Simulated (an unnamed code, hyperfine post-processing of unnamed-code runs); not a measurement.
# Reading the 23Na spectrum of NaMnP2O7

Calculated values: DFT, PBEsol+U, plane-wave PAW, default files (PAW set soft_2), collinear spin, scalar-relativistic (unnamed code), contact and point-dipole shifts scaled to 320 K with Θ = 0 K (a pure Curie law); spin-only moments, above the ordering temperature.

```xyz
22
Lattice="6.5180 0.0000 0.0000 0.2486 6.6524 0.0000 2.5488 0.6199 6.1804" Properties=species:S:1:pos:R:3 pbc="T T T"
Mn    5.5168    4.3976    0.6488
Mn    3.7985    2.8746    5.5316
P     5.5920    1.0015    1.2798
P     3.7233    6.2707    4.9006
P     6.0589    4.4620    4.0457
P     3.2564    2.8102    2.1347
Na    6.9450    1.0425    4.4419
Na    2.3703    6.2297    1.7385
O     4.8951    5.5680    4.0456
O     4.4202    1.7043    2.1349
O     6.0164    2.1403    0.2522
O     3.2989    5.1319    5.9282
O     6.4329    4.2925    2.5737
O     2.8824    2.9798    3.6067
O     6.6417    0.6054    2.2522
O     2.6736    6.6669    3.9282
O     5.4526    3.1505    4.6472
O     3.8627    4.1217    1.5332
O     5.1869    6.4994    0.5089
O     4.1284    0.7728    5.6716
O     7.1784    4.9658    4.9451
O     2.1369    2.3064    1.2353
```

23Na MAS at 9.4 T (105.9 MHz), 20 kHz, 320 K; contact and dipolar shift alone, no orbital or quadrupolar part; lines under 1.5 % of the strongest are left out. NMR lines, with heights relative to the strongest:

| position (ppm) | intensity |
| --- | --- |
| 46.6 | 4.9 |
| 235.5 | 31 |
| 424.3 | 100 |
| 613.1 | 25 |
| 801.9 | 7.1 |

Q: Find the isotropic shifts among the lines and assign them to the Na sites.

Sidebands are spaced by 189 ppm (the spinning rate over the resonance of 105.9 MHz). An isotropic line need not be the tallest: it is the area-weighted centre of its own family of sidebands, and the one that stays put when the rate is changed. Isotropic shifts: 424 ppm for atom 7 and the 1 atom equivalent to it (2 Mn through links of 98° (1) and 110 to 115° (2)), reduced anisotropy 327 ppm.

Measured cost of this study's runs, whether or not they are used above (unnamed code, NaMnP2O7, 22 atoms, cutoff 420 eV), all on 4 threads of Intel Xeon Platinum 8488C (Sapphire Rapids), shared host:

| run | level | k-mesh | runs | wall time |
| --- | --- | --- | --- | --- |
| relaxation of atoms and fields at the nuclei | PBEsol+U, spin-polarised | 3×3×3 | 1 | 2.2 min |
| SCF and fields at the nuclei | PBEsol+U, spin-polarised | 4×3×4 | 3 | 26 to 39 s each |
| SCF and fields at the nuclei | LDA+U, spin-polarised | 4×3×4 | 1 | 30 s |
| SCF and fields at the nuclei (altered settings) | PBEsol+U, spin-polarised | 4×3×4 | 1 | 27 s |

[Logs are printed without paths, hosts, clocks, repeated set-up lines and the standing remarks that a program may print on its own settings, such as how far it seeks lower states.]

[Hosts, paths, dates, database ids (printed as entryN), source tags and the programs' standing remarks are cut or masked in the printed files.]
